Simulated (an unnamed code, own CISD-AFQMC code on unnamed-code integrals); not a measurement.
C2H6N, SMILES `C[N+]C` (singlet; the order of the spin states depends on the level) (charge 1, multiplicity 1). This singlet lies 0.17 eV above the relaxed triplet at the level frozen-core CCSD(T)/cc-pVTZ // B3LYP-D3(BJ)/def2-TZVP (unnamed code); other levels give the other order.

Z-matrix (Å, degrees):
```
N
C 1 1.3676
C 1 1.3676 2 120.82
H 3 1.0895 1 119.36 2 0.00
H 2 1.0895 1 119.36 3 -0.02
H 2 1.1165 5 114.55 1 126.24
H 3 1.1165 4 114.55 1 126.23
H 3 1.1165 4 114.55 7 107.56
H 2 1.1166 5 114.54 6 107.56
```
Charge +1, spin multiplicity 1.

Frozen-core energies in cc-pVDZ from the unnamed code at a geometry from B3LYP-D3(BJ)/def2-TZVP; the HF reference has <S^2> = 0.00 (restricted, and unstable towards unrestricted orbitals) and the T1 diagnostic is 0.021.

```json
[
 {"level": "HF", "energy (Ha)": "-133.31125"},
 {"level": "MP2", "energy (Ha)": "-133.73716"},
 {"level": "CCSD", "energy (Ha)": "-133.78353"},
 {"level": "CCSD(T)", "energy (Ha)": "-133.79962"}
]
```

Problem. Estimate the energies of CCSDT, phaseless AFQMC, CISD trial (own CISD-AFQMC code on the unnamed code integrals; ±0.39 mHa) and CCSDT(Q), and give each level's difference from CCSDT(Q).

Solution. 
```
level                                                                             energy (Ha)  difference from CCSDT(Q) (mHa)
--------------------------------------------------------------------------------  -----------  ------------------------------
MP2                                                                                -133.73716                           64.74
CCSD                                                                               -133.78353                           18.37
CCSD(T)                                                                            -133.79962                            2.28
CCSDT                                                                              -133.80084                            1.06
phaseless AFQMC, CISD trial (own CISD-AFQMC code on the unnamed code integrals; ±0.39 mHa)   -133.80191                           -0.01
CCSDT(Q)                                                                           -133.80190                            0.00
```
